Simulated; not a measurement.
**Whose spectrum is this?**

Method: PBEsol, independent particles, without spin-orbit coupling, line width 0.1 eV (Gaussian); metals get a typed carrier damping. The response is along the first axis of the cell.

```json
{"E (eV)": "0.00", "absorbance (%)": "0.00"}
{"E (eV)": "0.50", "absorbance (%)": "0.00"}
{"E (eV)": "1.00", "absorbance (%)": "0.07"}
{"E (eV)": "1.50", "absorbance (%)": "14.82"}
{"E (eV)": "2.00", "absorbance (%)": "30.83"}
{"E (eV)": "2.50", "absorbance (%)": "26.93"}
{"E (eV)": "3.00", "absorbance (%)": "23.02"}
{"E (eV)": "3.50", "absorbance (%)": "19.97"}
{"E (eV)": "4.00", "absorbance (%)": "8.48"}
{"E (eV)": "4.50", "absorbance (%)": "9.21"}
{"E (eV)": "5.00", "absorbance (%)": "10.53"}
{"E (eV)": "5.50", "absorbance (%)": "10.75"}
{"E (eV)": "6.00", "absorbance (%)": "10.91"}
{"E (eV)": "6.50", "absorbance (%)": "8.84"}
{"E (eV)": "7.00", "absorbance (%)": "15.37"}
{"E (eV)": "7.50", "absorbance (%)": "13.25"}
{"E (eV)": "8.00", "absorbance (%)": "10.39"}
{"E (eV)": "8.50", "absorbance (%)": "10.06"}
{"E (eV)": "9.00", "absorbance (%)": "8.50"}
{"E (eV)": "9.50", "absorbance (%)": "7.59"}
{"E (eV)": "10.00", "absorbance (%)": "7.95"}
{"E (eV)": "10.50", "absorbance (%)": "8.44"}
{"E (eV)": "11.00", "absorbance (%)": "7.86"}
{"E (eV)": "11.50", "absorbance (%)": "5.95"}
{"E (eV)": "12.00", "absorbance (%)": "5.46"}
```

**Question.** Which of these systems gave the spectrum?
A. Bi2TeSeS sheet (P3m1)
B. TePdS sheet (P3m1)
C. ZrSeS sheet (P3m1)
D. HfSeS sheet (P3m1)

**Answer.** A. Bi2TeSeS sheet (P3m1): least direct gap 1.14 eV, static polarisability 17.16 Å, strongest peak along the first axis at 1.94 eV. The others: TePdS sheet (P3m1), least direct gap 0.80 eV, static polarisability 16.60 Å, strongest peak along the first axis at 1.16 eV; ZrSeS sheet (P3m1), least direct gap 1.21 eV, static polarisability 6.78 Å, strongest peak along the first axis at 1.90 eV; HfSeS sheet (P3m1), least direct gap 1.56 eV, static polarisability 6.00 Å, strongest peak along the first axis at 2.07 eV.

Note: cells built here by substitution need not match a known phase.

Wall times in the study that this comes from, which may hold more runs than are used here (cutoff 420 eV), on shared hosts:

| run | level | formula | atoms | k-mesh | dense mesh | hardware | wall time |
| --- | --- | --- | --- | --- | --- | --- | --- |
| cell relaxation | PBE | Bi2TeSeS | 5 | 8×8×1 | – | 4 threads of Intel Xeon Platinum 8559C (Emerald Rapids) | 21 s |
| SCF and bands | PBE | Bi2TeSeS | 5 | 7×7×1 | – | 4 threads of Intel Xeon Platinum 8559C (Emerald Rapids) | 13 s |
| SCF and optical response | PBEsol | Bi2TeSeS | 5 | 7×7×1 | 12×12×1 | 4 threads of Intel Xeon Platinum 8559C (Emerald Rapids) | 91 s |
| cell relaxation | PBE | TePdS | 3 | 8×8×1 | – | 4 threads of Intel Xeon 6975P-C (Granite Rapids) | 7 s |
| SCF and bands | PBE | TePdS | 3 | 8×8×1 | – | 4 threads of Intel Xeon 6975P-C (Granite Rapids) | 4.3 s |
| SCF and optical response | PBEsol | TePdS | 3 | 8×8×1 | 15×15×1 | 4 threads of Intel Xeon 6975P-C (Granite Rapids) | 21 s |
| cell relaxation | PBE | ZrSeS | 3 | 9×9×1 | – | 4 threads of Intel Xeon Platinum 8259CL at 2.50GHz (Skylake/Cascade Lake) | 15 s |
| SCF and bands | PBE | ZrSeS | 3 | 8×8×1 | – | 4 threads of Intel Xeon Platinum 8259CL at 2.50GHz (Skylake/Cascade Lake) | 7.7 s |
| SCF and optical response | PBEsol | ZrSeS | 3 | 8×8×1 | 15×15×1 | 4 threads of Intel Xeon Platinum 8259CL at 2.50GHz (Skylake/Cascade Lake) | 45 s |
| cell relaxation | PBE | HfSeS | 3 | 14×14×1 | – | 4 threads of AMD EPYC 7R13 (Zen 3) | 21 s |
| SCF and bands | PBE | HfSeS | 3 | 14×14×1 | – | 4 threads of AMD EPYC 7R13 (Zen 3) | 11 s |
| SCF and optical response | PBEsol | HfSeS | 3 | 14×14×1 | 27×27×1 | 4 threads of AMD EPYC 7R13 (Zen 3) | 2.8 min |

[Logs are printed without paths, hosts, clocks, repeated set-up lines and the standing remarks that a program may print on its own settings, such as how far it seeks lower states.]
